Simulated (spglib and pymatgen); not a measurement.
Simulated powder pattern, Fe Kα, λ = 1.93735 Å (kinematic, ideal powder, no thermal factors, no anomalous dispersion; the 14 strongest lines at most, above 1 %, up to 2θ = 90°):

```csv
2θ (°),I/Imax (%)
12.16,100
24.46,6.6
31.53,10
34.67,26
37.06,9.1
42.26,8.0
45.35,17
52.19,36
54.06,54
55.63,15
63.84,17
67.35,9.6
78.46,11
88.40,7.4
```

Problem. Pick the candidate that matches the pattern.
(A) K(Cu2Sb)2, R-3m, hexagonal axes (No. 166), a = b = 4.2633 Å, c = 27.4343 Å, α = β = 90.00°, γ = 120.00°
(B) KSbO3, R-3, hexagonal axes (No. 148), a = b = 5.3978 Å, c = 18.2673 Å, α = β = 90.00°, γ = 120.00°
(C) Hf2CuSb3, P-4m2 (No. 115), a = b = 3.9137 Å, c = 8.5853 Å, α = β = γ = 90.00°
(D) K2SbF5, Cmcm (No. 63), a = 6.2240 Å, b = 13.1385 Å, c = 6.5225 Å, α = β = γ = 90.00°

Solution. A, K(Cu2Sb)2, R-3m, hexagonal axes (No. 166), a = b = 4.2633 Å, c = 27.4343 Å, α = β = 90.00°, γ = 120.00°

Other candidates: KSbO3, DFT-relaxed, Materials Project mp-547792; Hf2CuSb3, DFT-relaxed, Materials Project mp-19928; K2SbF5, DFT-relaxed, Materials Project mp-3379.

Coordinates from mp-1078005 of the Materials Project (computed, not measured). By spglib and pymatgen, symprec 0.01 Å.
